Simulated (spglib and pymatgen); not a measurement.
**Cu$_{2}$SnTe$_{3}$: one structure**

```
Cu2SnTe3
1.0
    3.77660    -6.53055     0.00000
    3.77660     6.53055     0.00000
   -2.54125     0.00000     7.12407
Cu Sn Te
4 2 6
Cartesian
  1.78735   5.45314   7.09970
  3.05797  -5.45314   3.53767
  1.88324  -3.27860   7.10954
  3.15387   3.27860   3.54750
  4.43356   1.17237   0.08200
  3.16294  -1.17237   3.64403
  3.01787  -1.24943   0.77588
  1.74724   1.24943   4.33792
  3.34149  -5.42428   0.94515
  2.07087   5.42428   4.50718
  3.02179   3.45153   0.96731
  1.75117  -3.45153   4.52934
```

### Question
Compute the reciprocal basis b1, b2, b3 (a_i·b_j = 2π δ_ij).

### Answer
rows in 1/Å:
```
 0.8319  -0.4811   0.2967
 0.8319   0.4811   0.2967
 0.0000   0.0000   0.8820
```

Zone volume 0.7059 Å⁻³.

### Question
How many irreducible k-points remain of a Γ-centred 6×6×5 mesh, with time reversal?

### Answer
55 of 180.

Coordinates from mp-675880 of the Materials Project (computed, not measured). Worked out with spglib and pymatgen to 0.01 Å.
